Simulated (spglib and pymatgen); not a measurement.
```cif
data_Pb3Y
_chemical_formula_sum 'Y1 Pb3'
_space_group_name_H-M_alt 'Pm-3m'
_space_group_IT_number 221
_space_group_name_Hall '-P 4 2 3'
_cell_length_a 4.86245
_cell_length_b 4.86245
_cell_length_c 4.86245
_cell_angle_alpha 90.000
_cell_angle_beta 90.000
_cell_angle_gamma 90.000
loop_
_atom_site_label
_atom_site_type_symbol
_atom_site_symmetry_multiplicity
_atom_site_Wyckoff_symbol
_atom_site_fract_x
_atom_site_fract_y
_atom_site_fract_z
_atom_site_occupancy
Y1 Y 1 a 0.00000 0.00000 0.00000 1
Pb1 Pb 3 c 0.00000 0.50000 0.50000 1
```

Q: Which lines does a powder of this crystal give with Cu Kα radiation (λ = 1.54184 Å)?

A: Simulated powder pattern, Cu Kα, λ = 1.54184 Å (kinematic, ideal powder, no thermal factors, no anomalous dispersion; the 30 strongest lines at most, above 1 %, up to 2θ = 90°):

```json
[
 {"2θ (°)": "18.24", "I/Imax (%)": "7.2", "hkl": "(100)"},
 {"2θ (°)": "25.91", "I/Imax (%)": "6.5", "hkl": "(110)"},
 {"2θ (°)": "31.88", "I/Imax (%)": "100", "hkl": "(111)"},
 {"2θ (°)": "36.97", "I/Imax (%)": "51", "hkl": "(200)"},
 {"2θ (°)": "41.53", "I/Imax (%)": "4.0", "hkl": "(210)"},
 {"2θ (°)": "45.70", "I/Imax (%)": "3.1", "hkl": "(211)"},
 {"2θ (°)": "53.29", "I/Imax (%)": "36", "hkl": "(220)"},
 {"2θ (°)": "56.80", "I/Imax (%)": "2.1", "hkl": "(221)+(300)"},
 {"2θ (°)": "60.18", "I/Imax (%)": "1.4", "hkl": "(310)"},
 {"2θ (°)": "63.45", "I/Imax (%)": "43", "hkl": "(311)"},
 {"2θ (°)": "66.63", "I/Imax (%)": "13", "hkl": "(222)"},
 {"2θ (°)": "72.77", "I/Imax (%)": "1.7", "hkl": "(321)"},
 {"2θ (°)": "78.72", "I/Imax (%)": "6.0", "hkl": "(400)"},
 {"2θ (°)": "81.64", "I/Imax (%)": "1.3", "hkl": "(410)+(322)"},
 {"2θ (°)": "87.43", "I/Imax (%)": "19", "hkl": "(331)"}
]
```

Coordinates from mp-20291 of the Materials Project (computed, not measured). By spglib and pymatgen, symprec 0.01 Å.
